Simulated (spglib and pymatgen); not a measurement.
# RbMnP₃HO₁₀: one structure

Input:

```cif
data_H2Mn2O20P6Rb2
_chemical_formula_sum 'Rb2 Mn2 H2 P6 O20'
_space_group_name_H-M_alt 'P 1'
_space_group_IT_number 1
_cell_length_a 7.51548
_cell_length_b 7.51548
_cell_length_c 9.26693
_cell_angle_alpha 105.984
_cell_angle_beta 105.984
_cell_angle_gamma 68.707
loop_
_space_group_symop_operation_xyz
  'x, y, z'
loop_
_atom_site_label
_atom_site_type_symbol
_atom_site_fract_x
_atom_site_fract_y
_atom_site_fract_z
_atom_site_occupancy
Rb1 Rb 0.56150 0.43850 0.25000 1
Rb2 Rb 0.43850 0.56150 0.75000 1
Mn1 Mn 0.50000 0.00000 0.50000 1
Mn2 Mn 0.00000 0.50000 0.00000 1
H1 H 0.50000 0.00000 0.00000 1
H2 H 0.00000 0.50000 0.50000 1
P1 P 0.13000 0.87000 0.25000 1
P2 P 0.87000 0.13000 0.75000 1
P3 P 0.14440 0.26820 0.29390 1
P4 P 0.85560 0.73180 0.70610 1
P5 P 0.73180 0.85560 0.20610 1
P6 P 0.26820 0.14440 0.79390 1
O1 O 0.28750 0.84590 0.39090 1
O2 O 0.71250 0.15410 0.60910 1
O3 O 0.15410 0.71250 0.10910 1
O4 O 0.84590 0.28750 0.89090 1
O5 O 0.15040 0.36920 0.17470 1
O6 O 0.84960 0.63080 0.82530 1
O7 O 0.63080 0.84960 0.32530 1
O8 O 0.36920 0.15040 0.67470 1
O9 O 0.07040 0.09560 0.69880 1
O10 O 0.92960 0.90440 0.30120 1
O11 O 0.90440 0.92960 0.80120 1
O12 O 0.09560 0.07040 0.19880 1
O13 O 0.21610 0.35030 0.89410 1
O14 O 0.78390 0.64970 0.10590 1
O15 O 0.64970 0.78390 0.60590 1
O16 O 0.35030 0.21610 0.39410 1
O17 O 0.37850 0.98170 0.88560 1
O18 O 0.62150 0.01830 0.11440 1
O19 O 0.01830 0.62150 0.61440 1
O20 O 0.98170 0.37850 0.38560 1
```

Question: Determine the space group and list the independent atoms.

Answer: Monoclinic, point group 2/m, Pearson symbol mS64; the primitive cell holds 32 atoms. Sites, in one of the equivalent choices of origin:

Space group C2/c (No. 15); a = 12.409 Å, b = 8.482 Å, c = 9.267 Å, α = γ = 90.00°, β = 109.48°

| atom | site | symmetry | x | y | z |
|---|---|---|---|---|---|
| Rb | 4e | 2 | 0.0000 | 0.4385 | 0.2500 |
| Mn | 4c | -1 | 0.2500 | 0.2500 | 0.0000 |
| H | 4d | -1 | 0.2500 | 0.2500 | 0.5000 |
| P | 4e | 2 | 0.0000 | 0.1300 | 0.7500 |
| P | 8f | 1 | 0.2063 | 0.0619 | 0.2939 |
| O | 8f | 1 | 0.4333 | 0.2792 | 0.1091 |
| O | 8f | 1 | 0.2598 | 0.1094 | 0.1747 |
| O | 8f | 1 | 0.0830 | 0.0126 | 0.6988 |
| O | 8f | 1 | 0.2168 | 0.4329 | 0.1059 |
| O | 8f | 1 | 0.1801 | 0.1984 | 0.3856 |

The structure is the DFT-relaxed one (GGA, GGA+U or r2SCAN) of Materials Project entry mp-24609. Worked out with spglib and pymatgen to 0.01 Å.
